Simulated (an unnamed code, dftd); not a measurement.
Reaction: C4H6 (SMILES [C@H]12C[C@@H]2C1) → C4H5 (SMILES [CH]1[C@@H]2C[C@H]12, doublet) + H (doublet) (the C-H bond breaks)
Each species at its own B3LYP-D3(BJ)/def2-TZVP minimum (unnamed code).

Property: bond dissociation energy (electronic), in kcal/mol. Open shells are spin-unrestricted; no spin-orbit coupling. Correlated methods leave the cores frozen. No relativity. Double hybrids freeze cores in their MP2 part. For partners of very few electrons the exact lower level stands in for a higher one.

| level | program | bond dissociation energy (kcal/mol) |
|---|---|---|
| r2SCAN-D3(BJ)/def2-TZVPD | unnamed code + dftd3 | 103.1 |
| CAM-B3LYP/def2-TZVPD | unnamed code | 106.3 |
| wB97X-V/def2-TZVPD | unnamed code | 107.2 |
| B2PLYP-D3(BJ)/def2-TZVPD | unnamed code + dftd3 | 105.0 |
| CCSDT(Q)/cc-pVDZ | unnamed code | 103.3 |
